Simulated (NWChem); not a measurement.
# CH6F2Si2; SMILES FC(F)[SiH2][SiH3]

```xyz
11

F     -0.3315     1.3913    -1.4186
C      0.2565     1.4273    -0.1721
F     -0.7427     1.6402     0.7538
Si     1.0736    -0.2830     0.1786
Si    -0.6014    -1.9234     0.0490
H      0.9164     2.3037    -0.1475
H      1.6982    -0.2241     1.5291
H      2.1457    -0.4945    -0.8331
H     -1.2129    -1.9281    -1.3059
H     -0.0150    -3.2663     0.3142
H     -1.6610    -1.6571     1.0570
```
Atoms are numbered in this order, from 1.

All runs: NWChem. Pople sets run with spherical d functions. Coordinates come from a B3LYP/6-31G* (spherical d) optimisation. Level: PBE0/6-31G* with SMD (1 M gas to 1 M solution), gas-phase geometry. Reactions with the solvent are ignored.

```csv
solvent,dielectric constant,solvation free energy (kcal/mol),cavity-dispersion-structure term (kcal/mol),dipole in solution (D)
water,78.4,2.1,4.9,2.07
acetonitrile,35.7,-1.8,1.0,2.06
ethylene glycol,40.2,___,___,2.06
anisole,4.22,-1.2,0.9,1.92
methanol,32.6,-2.2,0.5,2.05
chloroform,4.71,-2.1,0.0,1.94
```

Some entries are withheld; supply them.


- ethylene glycol, solvation free energy (kcal/mol): -0.1
- ethylene glycol, cavity-dispersion-structure term (kcal/mol): 2.6
